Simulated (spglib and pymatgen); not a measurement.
**In$_{2}$CuAg(TeSe)$_{2}$ in C2**

Space group C2 (No. 5); a = 8.704 Å, b = 12.476 Å, c = 6.182 Å, α = 90.00°, β = 134.40°, γ = 90.00°

| atom | site | symmetry | x | y | z |
|---|---|---|---|---|---|
| In | 2a | 2 | 0.0000 | 0.2419 | 0.0000 |
| In | 2b | 2 | 0.5000 | 0.0060 | 0.5000 |
| Cu | 2b | 2 | 0.5000 | 0.5105 | 0.5000 |
| Ag | 2a | 2 | 0.0000 | 0.7390 | 0.0000 |
| Te | 4c | 1 | 0.2723 | 0.3821 | 0.0368 |
| Se | 4c | 1 | 0.2333 | 0.1192 | 0.4962 |

Q: Describe the stacking of atomic layers parallel to (110) and the surface mesh of an ideal cut.

A: Surface mesh 6.182 Å × 7.606 Å, angle 113.6°, area 43.09 Å². The stacking repeats (up to a lateral shift) every 5.565 Å. Layers (atoms within 0.1 Å grouped), per mesh:

| layer | height (Å) | atoms | gap to next (Å) |
|---|---|---|---|
| 1 | 0.00 | In | 0.83 |
| 2 | 0.83 | Te | 0.47 |
| 3 | 1.30 | Ag | 0.82 |
| 4 | 2.11 | Se | 0.69 |
| 5 | 2.81 | Cu | 0.55 |
| 6 | 3.36 | Te | 0.74 |
| 7 | 4.10 | In | 0.62 |
| 8 | 4.71 | Se | 0.85 |

The structure is the DFT-relaxed one (GGA, GGA+U or r2SCAN) of Materials Project entry mp-1224053. Worked out with spglib and pymatgen to 0.01 Å.
